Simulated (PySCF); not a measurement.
Gas-phase reaction: 4 SnCl₄ + 2 SnHCl = 6 SnCl₃ + H₂

Computed with PySCF and rigid-rotor harmonic-oscillator thermochemistry at 1 bar. † marks an energy on the PBE0/def2-TZVP geometry and frequencies; other levels use their own. MP2 freezes the core. Open shells (unrestricted): SnCl₃ (multiplicity 2); the rest are closed-shell singlets. Sn: scalar-relativistic def2 core potential, no spin-orbit coupling. SnHCl, SnCl₃: computed as isolated molecules; such fragments, hydroxides, amides, oligomers or adducts are transient or little studied in the gas. MP2 isn't extrapolated to the basis-set limit; its ΔH°(298 K) is 356.9 kJ in def2-SVP and 388.0 kJ in def2-TZVPP. The harmonic model lacks anharmonicity and excited electronic states, which grow with temperature; levels with a mode under 35 cm⁻¹ are left out. Soft modes under 120 cm⁻¹ make the harmonic entropy rough for SnCl₄, SnCl₃.

ΔH° and ΔS° at 298 K: MP2/def2-SVP† 357 kJ, 219 J/K; PBE/def2-SVP 209 kJ, 227 J/K; PBE0/def2-QZVP† 270 kJ, 219 J/K; r2SCAN/def2-TZVP† 232 kJ, 219 J/K.

With the heat capacities included, give log10 K (1 bar) at 600, 800, 1000, 1400, 2000 K from MP2/def2-SVP†, PBE/def2-SVP, PBE0/def2-QZVP†, r2SCAN/def2-TZVP†.


| T (K) | MP2/def2-SVP† | PBE/def2-SVP | PBE0/def2-QZVP† | r2SCAN/def2-TZVP† |
|---|---|---|---|---|
| 600 | -19.6 | -6.3 | -12.0 | -8.7 |
| 800 | -11.8 | -1.7 | -6.1 | -3.7 |
| 1000 | -7.2 | 1.0 | -2.6 | -0.7 |
| 1400 | -1.9 | 4.0 | 1.3 | 2.7 |
| 2000 | 1.9 | 6.2 | 4.2 | 5.2 |
